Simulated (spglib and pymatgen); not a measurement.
Space group P-3m1 (No. 164); a = b = 4.447 Å, c = 25.167 Å, α = β = 90.00°, γ = 120.00°

| atom | site | symmetry | x | y | z |
|---|---|---|---|---|---|
| Bi | 2d | 3m. | 0.3333 | 0.6667 | 0.2906 |
| Bi | 2c | 3m. | 0.0000 | 0.0000 | 0.1292 |
| Bi | 2d | 3m. | 0.6667 | 0.3333 | 0.4671 |
| Te | 2d | 3m. | 0.3333 | 0.6667 | 0.0621 |
| Te | 2c | 3m. | 0.0000 | 0.0000 | 0.3587 |
| Te | 2d | 3m. | 0.6667 | 0.3333 | 0.2104 |

Q: How many optical modes are there at Γ, of which symmetry, and which show in IR and Raman spectra?

A: Point group -3m, 12 atoms in the primitive cell, 36 modes. Γ = 6A1g + 6Eg + 6A2u + 6Eu. Acoustic: A2u + Eu. IR active: 5A2u + 5Eu. Raman active: 6A1g + 6Eg. Silent: none. (Labels as in phonopy's character tables, standard setting.)

Q: State what symmetry allows for the dielectric, piezoelectric and elastic tensors.

A: 
| Quantity | Value |
|---|---|
| Point group | -3m |
| Centre of inversion | yes |
| Chiral (Sohncke) group | no |
| Spontaneous polarisation | forbidden |
| Dielectric tensor | 2 independent; non-zero ε11, ε22, ε33 |
| Piezoelectric tensor | all zero |
| Elastic tensor | 6 independent; non-zero C11, C12, C13, C14, C22, C23, C24, C33, C44, C55, C56, C66 |

(Cartesian frame: a along x, b in the xy plane; Voigt indices.)

Coordinates from mp-23224 of the Materials Project (computed, not measured). Worked out with spglib and pymatgen to 0.01 Å.
